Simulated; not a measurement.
# methoxyphenylene with methyl sulfide ends, between Au (111) faces with adatoms, part 2 of 3

Aim: how well does this molecule conduct, and through which levels?

DFT PBE, plane waves, PAW; transmission of a junction between electrodes (the session's first sound run).

So far: The structure; Relaxation of the scattering region.

## 3. The open system

This step: DFT PBE, plane waves, PAW; transmission of a junction between electrodes.

The cell is now read as a scatterer between two semi-infinite leads, named by two sites one period apart. The scattering states in its self-consistent potential are matched to the leads' states at each energy. A mesh across the current samples the surface zone of the faces.

File input.yaml:

```yaml
crystal:
  lattice:
    - [8.8246926292, 0.0, 0.0]
    - [4.4123463146, 7.6424079975, 0.0]
    - [0.0, 0.0, 22.1448627525]
  atoms:
    - { symbol: Au, position: [0.8333333792, 0.83333329, 0.0] }
    - { symbol: Au, position: [0.8333333595, 0.1666667103, 0.0] }
    - { symbol: Au, position: [0.8333333693, 0.5000000002, 0.0] }
    - { symbol: Au, position: [0.1666666467, 0.83333329, 0.0] }
    - { symbol: Au, position: [0.166666627, 0.1666667103, 0.0] }
    - { symbol: Au, position: [0.1666666369, 0.5000000002, 0.0] }
    - { symbol: Au, position: [0.5000000696, 0.83333329, 0.0] }
    - { symbol: Au, position: [0.4999999366, 0.1666667103, 0.0] }
    - { symbol: Au, position: [0.4999999464, 0.5000000002, 0.0] }
    - { symbol: Au, position: [0.9444444421, 0.9444444738, 0.1084575247] }
    - { symbol: Au, position: [0.9444444877, 0.2777777633, 0.1084575247] }
    - { symbol: Au, position: [0.9444444976, 0.6111110532, 0.1084575247] }
    - { symbol: Au, position: [0.2777777096, 0.9444444738, 0.1084575247] }
    - { symbol: Au, position: [0.2777777553, 0.2777777633, 0.1084575247] }
    - { symbol: Au, position: [0.2777777652, 0.6111110532, 0.1084575247] }
    - { symbol: Au, position: [0.6111111325, 0.9444444738, 0.1084575247] }
    - { symbol: Au, position: [0.6111110649, 0.2777777633, 0.1084575247] }
    - { symbol: Au, position: [0.611111188, 0.6111110532, 0.1084575247] }
    - { symbol: Au, position: [0.0555555641, 0.0555555265, 0.2169150495] }
    - { symbol: Au, position: [0.0555555086, 0.3888889472, 0.2169150495] }
    - { symbol: Au, position: [0.0555555185, 0.722222237, 0.2169150495] }
    - { symbol: Au, position: [0.3888888737, 0.0555555265, 0.2169150495] }
    - { symbol: Au, position: [0.3888888182, 0.3888889472, 0.2169150495] }
    - { symbol: Au, position: [0.388888828, 0.722222237, 0.2169150495] }
    - { symbol: Au, position: [0.7222221833, 0.0555555265, 0.2169150495] }
    - { symbol: Au, position: [0.722222241, 0.3888889472, 0.2169150495] }
    - { symbol: Au, position: [0.7222222509, 0.722222237, 0.2169150495] }
    - { symbol: Au, position: [0.4791149285, 0.5058841403, 0.3136217225] }
    - { symbol: S, position: [0.5388606469, 0.2258481882, 0.3702144868] }
    - { symbol: C, position: [0.3343858953, 0.2298850049, 0.383468396] }
    - { symbol: C, position: [0.5840407975, 0.288704555, 0.4405401428] }
    - { symbol: C, position: [0.7111006808, 0.3401297079, 0.4390595286] }
    - { symbol: C, position: [0.7404283605, 0.4140573234, 0.4898762806] }
    - { symbol: O, position: [-0.1417789312, 0.4723929946, 0.488860921] }
    - { symbol: C, position: [-0.1862919552, 0.6156897148, 0.4480398958] }
    - { symbol: C, position: [0.6489255747, 0.4273806111, 0.5435767263] }
    - { symbol: C, position: [0.5328601304, 0.3630769256, 0.5456074908] }
    - { symbol: C, position: [0.497251577, 0.2959975443, 0.4941463906] }
    - { symbol: S, position: [0.665151774, 0.5450143464, 0.605775441] }
    - { symbol: C, position: [0.8952960586, 0.4045184451, 0.6285307412] }
    - { symbol: H, position: [0.3562426988, 0.1187585118, 0.4117463767] }
    - { symbol: H, position: [0.2372330753, 0.3543622639, 0.4036716822] }
    - { symbol: H, position: [0.2900609598, 0.2158332819, 0.3385466003] }
    - { symbol: H, position: [0.7807376482, 0.3306855641, 0.39722495] }
    - { symbol: H, position: [-0.3090695908, 0.7333828555, 0.4625522458] }
    - { symbol: H, position: [-0.0782694277, 0.6431076438, 0.4508261402] }
    - { symbol: H, position: [-0.2002468755, 0.5824318724, 0.4009190799] }
    - { symbol: H, position: [0.4656449483, 0.3717048345, 0.5880487111] }
    - { symbol: H, position: [0.4019214037, 0.2521781094, 0.4962284537] }
    - { symbol: H, position: [0.9181588117, 0.2754957601, 0.6424919928] }
    - { symbol: H, position: [0.916155123, 0.471449313, 0.6667057351] }
    - { symbol: H, position: [-0.0229081109, 0.3963394785, 0.5901034541] }
    - { symbol: Au, position: [0.4909529906, 0.5224507775, 0.6859203044] }
    - { symbol: Au, position: [0.2777777553, 0.2777777633, 0.7830849617] }
    - { symbol: Au, position: [0.2777777652, 0.6111110532, 0.7830849617] }
    - { symbol: Au, position: [0.2777777096, 0.9444444738, 0.7830849617] }
    - { symbol: Au, position: [0.6111110649, 0.2777777633, 0.7830849617] }
    - { symbol: Au, position: [0.611111188, 0.6111110532, 0.7830849617] }
    - { symbol: Au, position: [0.6111111325, 0.9444444738, 0.7830849617] }
    - { symbol: Au, position: [0.9444444877, 0.2777777633, 0.7830849617] }
    - { symbol: Au, position: [0.9444444976, 0.6111110532, 0.7830849617] }
    - { symbol: Au, position: [0.9444444421, 0.9444444738, 0.7830849617] }
    - { symbol: Au, position: [0.3888888182, 0.3888889472, 0.8915424864] }
    - { symbol: Au, position: [0.388888828, 0.722222237, 0.8915424864] }
    - { symbol: Au, position: [0.3888888737, 0.0555555265, 0.8915424864] }
    - { symbol: Au, position: [0.722222241, 0.3888889472, 0.8915424864] }
    - { symbol: Au, position: [0.7222222509, 0.722222237, 0.8915424864] }
    - { symbol: Au, position: [0.7222221833, 0.0555555265, 0.8915424864] }
    - { symbol: Au, position: [0.0555555086, 0.3888889472, 0.8915424864] }
    - { symbol: Au, position: [0.0555555185, 0.722222237, 0.8915424864] }
    - { symbol: Au, position: [0.0555555641, 0.0555555265, 0.8915424864] }
kpoints:
  mp_grid: { grid: [4, 4, 1] }
scf:
  occupations: { method: fermi_dirac, width: 0.1 }
hamiltonian:
  xc: pbe
output:
  transmission:
    leads: [[62, 8]]
    e_range: [-1.26, 1.26]
    de: 0.035
    kmesh: [4, 4]
  dos: { projected: true, e_range: [-5, 4] }
  write_potential: true
  write_density: true
  volumetric_format: npy
  elf: true
```

Run with:

```bash
dft run input.yaml --threads 8 --pin off --max-ram 16384MiB --backend cpu --events-out ev --progress --plain --runs-dir out
```

Numbers of over 12 decimals in the logs are rounded to 6 here.

The program printed:

```text
[...]
Crystal: 71 atoms, lattice volume = 1493.492 Å³
Basis set: ecut = 420 eV, 29145 PW (Γ)
Bands: 576, of which v1, the nominal top of the filled ones, is band 480 counted from 1 (479 counted from 0)
Symmetry: 1 space group operations
[...]
k-points: 10 of 16 (time reversal used)
[...]
SCF iter   1: F=—  HF=-622832.694835 eV  |F-HF|=—  |Δ(HF+E_count)|=         —  Δρ=3.65e-3  dr2=2.41e0  ethr=1.77e-3  ⟨swp⟩=6.0  Hψ=21908  notcnv=0  defer=177
[...]
SCF iter   9: F=-622832.549886 eV  HF=-622832.549886 eV  |F-HF|=6.40e-9  |Δ(HF+E_count)|=   1.19e-7  Δρ=2.19e-6  dr2=7.19e-8  ethr=1.04e-11  ⟨swp⟩=12.6  Hψ=23584  notcnv=0
SCF 1 converged in 9 iterations: F = -622832.549886 eV  dr2 = 7.19e-8
[...]
transmission: 35 of 350 steps passed
transmission: 70 of 350 steps passed
[...]
transmission: 350 of 350 steps passed
WARN: The output density's exchange-correlation potential varies sharply where the density is thin. Do not read a vacuum level from v_tot or v_xc, or from such a field of the output density. On a cell that repeats whose density bears no net charge and no dipole along the vacuum's axis use v_es (v_loc + v_h of the components); under efield.dipole_correction with no amplitude use v_es + v_field, which holds any externa [...]
SCF converged after 9 iterations
Free energy (F): -622832.549886 eV
[...]
Internal energy: -622832.021395 eV  (E = F + TS)
E sigma→0 (E₀):  -622832.285641 eV
Entropy (-TS):   -0.528492 eV (-7.444 meV/atom)
Fermi energy:    10.122863 eV
[...]
--- Band table (eV; the first three rows and the last of 10) ---
  k-point 0: bands = [... 476 lower, 8.7563, 8.8669, 9.0766, 9.5180, 10.1377, 10.1524, 10.1759, 10.2043, ... 92 higher]
  k-point 1: bands = [... 476 lower, 9.3830, 9.5377, 9.5719, 9.7037, 9.8157, 9.9144, 10.3737, 10.8210, ... 92 higher]
  k-point 2: bands = [... 476 lower, 9.9887, 10.0409, 10.2598, 10.3017, 10.3113, 10.3319, 10.3507, 10.7897, ... 92 higher]
  k-point 9: bands = [... 476 lower, 9.9921, 10.0383, 10.2478, 10.3039, 10.3219, 10.3334, 10.3437, 10.8164, ... 92 higher]
--- Transmission ---
  basis      : 595 plane waves across, 35 finite elements along
  points     : 10, standing for a mesh of 4 x 4
  filling    : by the input's occupations and mesh, since the crystals that have channels conduct as metals do. If one of these is a semiconductor, that mesh has misplaced its level
  energies   : 73 from -1.260000 to 1.260000 eV about the Fermi level, 0.035000 eV apart; the leads are filled to 0.000000 eV, and channels, transmission and decay are at 0.000000 eV
  crystal 0  : Au9, at the sites [62, 8], period 2.4018 Å, over 12.01 Å; its Hamiltonian steps by up to 54.1 meV: too much for a lead, lay more layers or, if its atoms are ordered, name the step of that order
    offset         : up to 0.0000 Å between an atom of the period and one for which it stands
    filled         : 46.2 meV under the level at which it is neutral
    channels       : 7.687500e0 a spin
    conductance    : 8.7953e14 S/m² at 300 K; may be off by some 0.0 % by where its bands' edges are placed, 11.6 % from the k-mesh, 0.0 % from the distance to neutral
  junction   : crystal 0 to crystal 0, 0.50 to 20.25 Å
    transmission   : 5.655942e-3 a spin
    conductance    : 6.6136e11 S/m² at 300 K (5.9159e11 on every other point, 6.6085e11 on every other energy)
    error estimate : 0.1 % from the energy spacing and 23.7 % from band edges of the leads and from resonances (wavevectors taken as independent; lower de), 21.5 % from the k-mesh, 25.9 % from the steps of its leads' Hamiltonians or their offsets (lay more layers), 0.6 % from the distance to neutral
    resistance     : 1.5109e0 Ω µm² beyond half of each lead's own
```

It took 1.8 h on 8 threads of Arm Neoverse V2, shared host; peak memory 12 GiB.

The column dr2 measures how far the density is from self-consistency, as an energy; F and HF (Harris–Foulkes) agree once it is small.

This run has no spin polarisation although its electron count is odd.

This step gave:

| Quantity | Value |
| --- | --- |
| energy at zero smearing | -622832.2856 eV |
| transmission at the energy nearest the Fermi level, one spin | 0.005656 |
| step of the lead's Hamiltonian | 54.1 meV |
| conductance of the junction | 0.005757 G₀ |
| conductance of the bulk lead, a 3×3 cell, mean over the mesh | 7.656 G₀ |
| channels of the bulk lead, one spin, mean over the mesh | 7.688 |

Transmission, one spin against energy, zero at the Fermi level:

| energy (eV) | transmission, one spin |
| --- | --- |
| -1.26 | 0.0254 |
| -1.19 | 0.0190 |
| -1.08 | 0.0130 |
| -1.01 | 0.0107 |
| -0.91 | 0.00854 |
| -0.84 | 0.00743 |
| -0.73 | 0.00645 |
| -0.67 | 0.00608 |
| -0.56 | 0.00598 |
| -0.49 | 0.00569 |
| -0.39 | 0.00530 |
| -0.32 | 0.00534 |
| -0.21 | 0.00555 |
| -0.17 | 0.00812 |
| -0.14 | 0.00561 |
| -0.04 | 0.00569 |
| 0.00 | 0.00566 |
| 0.04 | 0.00559 |
| 0.14 | 0.00594 |
| 0.21 | 0.00633 |
| 0.32 | 0.00501 |
| 0.39 | 0.00479 |
| 0.49 | 0.00512 |
| 0.56 | 0.00563 |
| 0.67 | 0.00627 |
| 0.73 | 0.00692 |
| 0.84 | 0.00835 |
| 0.91 | 0.00955 |
| 1.01 | 0.0122 |
| 1.08 | 0.0149 |
| 1.19 | 0.0201 |
| 1.26 | 0.0246 |

Table of open channels of the lead, one spin by energy, zero at the Fermi level:

energy (eV), open channels of the lead, one spin and a bar from the least value:
```
    -1.26       5.69 
    -1.19       5.69 
    -1.08       5.69 
    -1.01       5.69 
    -0.91       5.69 
    -0.84       5.69 
    -0.73       5.69 
    -0.67       5.69 
    -0.56       5.81 ##
    -0.49       5.81 ##
    -0.39       6.56 ###########
    -0.32       6.44 #########
    -0.21       7.69 #########################
    -0.14       7.69 #########################
    -0.04       7.69 #########################
     0.00       7.69 #########################
     0.04       7.69 #########################
     0.14       7.69 #########################
     0.21       7.69 #########################
     0.32       7.31 #####################
     0.39       7.31 #####################
     0.49       7.31 #####################
     0.56       7.31 #####################
     0.67       7.31 #####################
     0.73       7.31 #####################
     0.84       7.31 #####################
     0.91       7.31 #####################
     1.01       7.31 #####################
     1.08       8.06 ##############################
     1.19       8.06 ##############################
     1.26       7.88 ############################
```

The planar mean of the electrostatic potential energy, less the Fermi level oscillates, so the rows of the table below give means over windows of 1 Å about each position, cut where the curve ends. Its maxima inside the range that stand out by 2 % of the span (Å: eV): 1.2: 0.945, 3.5: 0.895, 6.2: 2.81, 9.2: 1.09, 10.3: 0.331, 11.5: 2.05, 12.7: 2.26, 15.9: 2.84, 18.6: 0.890, 21.0: 0.944. Its minima: 2.4: -16.2, 4.9: -15.9, 8.7: 0.239, 9.9: -0.863, 10.9: -0.524, 12.1: 1.11, 13.7: 1.22, 17.3: -15.9, 19.8: -16.2.

Table of planar mean of the electrostatic potential energy, less the Fermi level by z; means over each step:

```csv
z (Å),"planar mean of the electrostatic potential energy, less the Fermi level (eV)"
0,-14.1
1,-2.28
2,-11.0
3,-7.92
4,-4.54
5,-13.1
6,1.03
7,1.94
8,1.17
9,0.599
10,-0.259
11,0.332
12,1.55
13,1.74
14,1.58
15,2.02
16,1.93
17,-11.5
18,-6.76
19,-5.57
20,-12.8
21,-1.41
```

Projected DOS an atom over height of the atomic layer and energy from the Fermi level. Layers: Au9 Au9 Au9 Au H CS H C3 H C2O C2 S C Au Au9 Au9 (hydrogen named only where alone); broadened by a Gaussian of 0.15 eV, since few k-points sample the long cell.

Ten even steps from '_' (0.00 states/eV) to '@' (4.87 states/eV), each cell a mean:
```
________________________________
________________________________
________________________________
________________________________
________________________________
________________________________
________________________________
________________________________
________________________________
____....____________________..__
::::::::____________________::::
++++==::__________________..==++
====++==__________________..++==
--==++##__________..______::++==
----++@@__________________==++--
++--++@@__________________==++--
----==**__________..______--==--
--==++++__________________::++==
++++++--__________________::**++
++++==--__________________::==++
++======__________________::====
==------__________..______..----
```
Columns: height of the atomic layer (Å) from 0 to 19.7 (not evenly spaced); rows upwards: energy from the Fermi level (eV) from -4.97 to 1.47.

Electrostatic potential energy in the ca plane at fractional y = 0.252, with atoms of Au and S and C and H within 0.2 Å of it. With pseudopotentials it is smooth inside the atoms' cores, unlike the true potential.

Ten even steps from '0' (-36 eV) to '9' (15 eV), each cell a mean:
```
99985000069999999999999999999999999999868999
99985000169999999999999999999999999999626999
78997411489999999999999999999999999999868999
35899867899988899999999999999999999999999999
13799999999987899999999988888999999999999999
14799888999987899999999998668999999999999999
57898644789988899999999998778999999999999999
88996100279999999999999988668999999999999999
99985000069999999999987776105899989999999999
99985000169999999999852255003767888999999999
78997411489999999999621125335314888999999999
35899867899988899999611126777202799999999999
13799999999987899999741248898535899999999999
14799888999987899999876678999625999999999999
57898644789988899999985358999615999999999999
88996100279999999999972006999888999999999999
99985000069999999998652006999999999999999999
99985000169999999998556458999999999999999999
78997411489999999999888889999999999999999999
35899867899988899999999999999999999999999999
13799999999987899999999999999999999999999999
14799888999987899999999999999999999999999999
57898644789988899999999999999999999999999999
88996100279999999999999999999999999999999999
```
Columns run along c (16.0 Å, from fractional 0.00 to 0.72 of the cell; values clipped at the 3rd and 97th percentile), rows up along a (8.8 Å). Atoms in or near the plane, at fractional coordinates: Au at (0.11, 0.94), Au at (0.11, 0.28), Au at (0.11, 0.61), S at (0.37, 0.54), C at (0.38, 0.33), H at (0.50, 0.40), H at (0.64, 0.92).

Valence density in the ca plane at fractional y = 0.252, with atoms of Au and S and C and H within 0.2 Å of it. It is the smooth field of the valence electrons, not physical close to the nuclei.

Ten steps, logarithmic in the rise over the least value, from '0' (0 e/Å³) to '9' (12 e/Å³), each cell a mean:
```
98632122110000000000000000000012431001379997
98632222110000000000000000000013442001368986
76422222210000000111111000000012321001247774
43212233210000001222221110000001110000124442
22112333311000001233332111000000000000112221
32212333210000001233432111110000000000122322
65322233210000000124442101110000000000135653
87522222110000111124543111111000000001258885
98632122110001233345554222221100000001379997
98632222110012444455555443332100000001368986
76422222210013444555555554322100000001247774
43212233211013443443345554321100000000124442
22112333311012345432224554210000000000112221
32212333211001345432113553100000000000122322
65322233210001245542113542100000000000135653
87522222110002355553101221000000000001258885
98632222110013455553100000000000000001379997
98632222110013444442100000000000000001368986
76422222210001222221000000000000000001247774
43212233210000111100000000000000000000124442
22112333311000000000000000000000000000112221
32212333210000000000000000000000000000122322
65322233210000000000000000000001100000135653
87522222110000000000000000000011211001258885
```
Columns run along c (16.0 Å, from fractional 0.11 to 0.84 of the cell), rows up along a (8.8 Å). Atoms in or near the plane, at fractional coordinates: S at (0.37, 0.54), C at (0.38, 0.33), H at (0.50, 0.40), H at (0.64, 0.92), Au at (0.78, 0.28), Au at (0.78, 0.61), Au at (0.78, 0.94).

ELF in the ca plane at fractional y = 0.252, with atoms of Au and S and C and H within 0.2 Å of it. It is the smooth field of the valence electrons, not physical close to the nuclei.

Ten even steps from '0' (0.00 × 1e-1) to '9' (9.98 × 1e-1), each cell a mean:
```
11100000000000000000014899930134566532111111
11100000255200000000004999930124566532111111
21100000588632332210002899820123454321122111
22110001799865654321000367400012233211222221
22110000588766753223200011000011222111223221
22110000146666641123310000000012222211222221
22100000002577520024420000000122343321122211
11100022112588510135530000000123555421111111
11000267545655643456541000001234566532111111
11001588668734876776553100001124566532111111
21101687248857865776566200000123454321122111
22101685236645654653356300000112233211222221
22100366665312588741134200000011222111223221
22100136886201799950011000000012222211222221
22100135766310699961000000000122343321122211
21100477425520399971000000001223555431111111
21102899636630038850000000001234566532111111
21102999756531001200000000001234566532111111
21101798644320000000000000001123454421122111
22100255311100000000010000000122233211222221
22110001000000000000132000000011222111223221
22110000000000000000343100000012222211222221
22110000000000000000233233100122343321122211
21100000000000000000123578610123555431111111
```
Columns run along c (16.0 Å, from fractional 0.24 to 0.96 of the cell), rows up along a (8.8 Å). Atoms in or near the plane, at fractional coordinates: S at (0.37, 0.54), C at (0.38, 0.33), H at (0.50, 0.40), H at (0.64, 0.92), Au at (0.78, 0.28), Au at (0.78, 0.61), Au at (0.78, 0.94).

By hand: the program gives 6.6136 × 10^11 S/m² over the cell's cross-section of 67.44 Å² = 6.744 × 10^-19 m², so one cell conducts 4.460 × 10^-7 S. Divided by G0 = 2e²/h = 7.748 × 10^-5 S this is 0.00576 G0, a resistance of 2242 kΩ.

The conductance is 0.00576 G₀. The value hangs on where a semilocal functional puts the molecule's levels, which is known only roughly. The lead's Hamiltonian steps by 54.1 meV, which the program calls too much for a lead. The largest term of the program's error estimate is 26 %, from the steps of its leads' Hamiltonians or their offsets.

[end of part 2 of 3]

[Logs are printed without paths, hosts, clocks, repeated set-up lines and the standing remarks that a program may print on its own settings, such as how far it seeks lower states.]

[Hosts, paths, dates, database ids (printed as entryN), source tags and the programs' standing remarks are cut or masked in the printed files.]
